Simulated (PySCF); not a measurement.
Gas-phase reaction: 2 H3SiN(CH3)2 + C4H8 (cis-2-butene) → N2H2 + 2 Si(CH3)4

Energies from PySCF, thermal terms from the rigid-rotor harmonic-oscillator model, ideal gas at 1 bar. S°(298 K) at PBE0/def2-TZVP differs from the NASA 1993 table for C4H8 (cis-2-butene) (-6 J/mol/K); whether the harmonic model or the table's entry is off was not settled. † marks an energy on the PBE0/def2-TZVP geometry and frequencies; other levels use their own. MP2 freezes the core. 6-31G* has spherical d functions here. All species are closed-shell singlets. B3LYP is the form with VWN-RPA correlation. MP2 isn't extrapolated to the basis-set limit; its ΔH°(298 K) is -125.2 kJ in def2-SVP and -173.0 kJ in def2-TZVPP. The harmonic model lacks anharmonicity and excited electronic states, which grow with temperature; levels with a mode under 35 cm⁻¹ are left out. Internal rotation in H3SiN(CH3)2, C4H8 (cis-2-butene), Si(CH3)4 is treated as a harmonic vibration of one conformer, which makes the entropy rough.

```csv
level,"ΔE electronic, kJ","ΔH°(298 K), kJ","ΔS°(298 K), J/K","ΔG°(600 K), kJ"
B3LYP/6-31G*,-121,-112,-14,-108
BLYP/def2-TZVP†,-159,-150,-20,-143
HF/6-31G*,-114,-110,-22,-101
MP2/def2-SVP†,-134,-125,-20,-117
MP2/def2-TZVPP†,-181,-173,-20,-165
PBE/def2-SVP,-139,-129,-14,-124
PBE/def2-TZVP†,-181,-172,-20,-165
PBE0/def2-TZVP,-176,-167,-20,-159
LDA/def2-TZVP†,-140,-131,-20,-123
ωB97X-V/def2-TZVP†,-173,-165,-20,-157
```
ΔH° is lowest at MP2/def2-TZVPP† and highest at HF/6-31G*. No reference value is set beside these.
